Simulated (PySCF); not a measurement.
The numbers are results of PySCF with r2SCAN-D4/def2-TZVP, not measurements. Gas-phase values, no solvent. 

Reference species (SMILES): `[SiH3][Ga][SiH3]` (neutral, multiplicity 2).

```
Item            Value
-------------  ------
dipole moment  0.17 D
```

Changed species: `[SiH3]` (radical fragment; the reference has radical fragment).

### Question
What does the change do to the dipole moment?

### Answer
the dipole moment falls by 0.12 D, to 0.05 D.
